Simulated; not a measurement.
# The potential step between two gates: In2Se2 bilayer, AB

Two oppositely charged gates put a neutral stack in a displacement field D. The voltage between them is D/ε₀ times an electrical distance, shorter than the real one because the stack screens.

How it was computed: unnamed code, plane waves with PAW datasets (the program's set soft_2), PBE-D3(BJ); isolated slab, charged sheets 5 Å from the outer atoms behind model barriers, atoms held. Voltages count from the uncharged case.

```tsv
run	D/ε₀ (V/nm)	step in an electron's potential, upper less lower gate (eV)
run 1	−1.810	−1.652
run 2	0.000	0.000
run 3	0.905	0.826
run 4	1.810	1.652
run 5	2.714	2.477
run 6	3.619	?
```

Q: Estimate the withheld value from the rows shown.

A least-squares line through the 5 rows shown has slope 0.9127 and intercept 0.0000; no row lies more than 0.001 eV off it. The size of the slope, 0.913 nm, is the electrical distance; the sheets are 2.371 nm apart, and screening reaches beyond the outer atoms. At 3.619 it gives 0.9127 × 3.619 + 0.0000 = 3.303 eV, beyond the rows fitted. Rounding and scatter of the rows alone allow about ±0.001 eV there.

The run itself gives 3.301 eV: a miss of −0.002 eV, or 0.1 % of the value. Screening stays linear to within 1 % over this range.

Caveats: The gates are model sheets, not atoms.

Measured cost of this study's runs, whether or not they are used above (PBE-D3(BJ), InSe, 8 atoms, cutoff 420 eV), all on 4 threads of Arm Neoverse V1, shared host:

| run | k-mesh | runs | wall time |
| --- | --- | --- | --- |
| cell relaxation | 12×12×1 | 1 | 4.4 min |
| SCF, bands and DOS | 24×24×1 | 3 | 3.6 to 4.1 min each |
| SCF and bands | 24×24×1 | 3 | 4 to 4.3 min each |

[Logs are printed without paths, hosts, clocks, repeated set-up lines and the standing remarks that a program may print on its own settings, such as how far it seeks lower states.]
